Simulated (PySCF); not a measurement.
CCl2F2, SMILES FC(F)(Cl)Cl (connectivity only; charge and spin as stated), charge +1, multiplicity 2. Atoms are numbered in the order given.

```xyz
5

F      0.0000     1.0731     1.2319
C      0.0000     0.0000     0.5274
F      0.0000    -1.0731     1.2319
Cl    -1.3163     0.0000    -0.7453
Cl     1.3163     0.0000    -0.7453
```
Charge +1, spin multiplicity 2.

Coordinates come from a B3LYP-D3(BJ)/def2-SVP optimisation. The multiplicity is an assumed one; other spin states were not compared.

Two levels are set side by side: PBE/pcH-1 (PySCF) and PBE0/pcH-1 (PySCF). Contact hyperfine couplings, same geometry. Differences are taken from unrounded values.

```json
[
 {"quantity": "A(iso) of 19F, atom F1 (MHz)", "PBE0": "-15.1"},
 {"quantity": "A(iso) of 13C, atom C2 (MHz)", "PBE0": "-18.3"},
 {"quantity": "A(iso) of 19F, atom F3 (MHz)", "PBE0": "-15.1"},
 {"quantity": "A(iso) of 35Cl, atom Cl4 (MHz)", "PBE0": "18.4"},
 {"quantity": "A(iso) of 35Cl, atom Cl5 (MHz)", "PBE0": "18.4"}
]
```

What does PBE give, and how far is it from PBE0? (Estimate from the structure and the level; the computed values follow.)


```
quantity                          PBE  PBE minus PBE0
------------------------------  -----  --------------
A(iso) of 19F, atom F1 (MHz)    -12.2             3.0
A(iso) of 13C, atom C2 (MHz)    -16.4             2.0
A(iso) of 19F, atom F3 (MHz)    -12.2             3.0
A(iso) of 35Cl, atom Cl4 (MHz)   10.8            -7.5
A(iso) of 35Cl, atom Cl5 (MHz)   10.8            -7.5
```

Rough cost on one machine, each run with all the roots and properties that it gave: PBE0 against PBE within a factor of 2.
